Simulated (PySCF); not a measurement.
Isomers of C2H2Cl2. All species are isolated molecules in the gas phase. Strings in code marks are SMILES.

Calculation: r2SCAN-D4/def2-TZVP in PySCF. Excitations are Tamm–Dancoff values on a coarser integration grid. The basis has no diffuse functions, so Rydberg states are missing or too high.

```csv
species,S1 excitation (TDA) (eV),HOMO (eV)
`C=C(Cl)Cl`,6.02,-6.65
`Cl/C=C/Cl`,6.02,-6.41
`Cl/C=C\Cl`,6.22,(withheld)
```

**Question.** Complete the blanks.

**Answer.** 
- `Cl/C=C\Cl`, HOMO (eV): -6.43
